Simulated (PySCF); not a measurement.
Gas-phase reaction: WOCl₄ + 3 N + 2 ClO ⇌ WCl₆ + 3 NO

Method: PySCF energies (xtb for GFN2) plus ideal-gas RRHO corrections (1 bar). † marks an energy on the PBE0/def2-TZVP geometry and frequencies; other levels use their own. Open shells (unrestricted): N (multiplicity 4), ClO (multiplicity 2, electronic degeneracy 4), NO (multiplicity 2, electronic degeneracy 4); the rest are closed-shell singlets. GFN2 has no spin-polarisation term. Spin-orbit splitting is ignored; it lowers the true energy and changes the entropy of ClO, NO. B3LYP is the form with VWN-RPA correlation. W: scalar-relativistic def2 core potential, no spin-orbit coupling. The harmonic model lacks anharmonicity and excited electronic states, which grow with temperature; levels with a mode under 35 cm⁻¹ are left out. Soft modes under 120 cm⁻¹ make the harmonic entropy rough for WOCl₄, WCl₆.

```json
[
 {"level": "B3LYP/def2-TZVP†", "ΔE electronic, kJ": "-1264", "ΔH°(298 K), kJ": "-1245", "ΔS°(298 K), J/K": "-250", "ΔG°(2500 K), kJ": "-590"},
 {"level": "GFN2-xTB", "ΔE electronic, kJ": "-2168", "ΔH°(298 K), kJ": "-2148", "ΔS°(298 K), J/K": "-243", "ΔG°(2500 K), kJ": "-1512"},
 {"level": "PBE/def2-TZVP†", "ΔE electronic, kJ": "-1376", "ΔH°(298 K), kJ": "-1356", "ΔS°(298 K), J/K": "-250", "ΔG°(2500 K), kJ": "-701"},
 {"level": "LDA/def2-TZVP†", "ΔE electronic, kJ": "-1552", "ΔH°(298 K), kJ": "-1532", "ΔS°(298 K), J/K": "-250", "ΔG°(2500 K), kJ": "-877"},
 {"level": "ωB97M-V/def2-TZVP†", "ΔE electronic, kJ": "-1273", "ΔH°(298 K), kJ": "-1253", "ΔS°(298 K), J/K": "-250", "ΔG°(2500 K), kJ": "-598"},
 {"level": "ωB97X-V/def2-TZVP†", "ΔE electronic, kJ": "-1285", "ΔH°(298 K), kJ": "-1265", "ΔS°(298 K), J/K": "-250", "ΔG°(2500 K), kJ": "-610"}
]
```
ΔH° is lowest at GFN2-xTB and highest at B3LYP/def2-TZVP†. No reference value is set beside these.
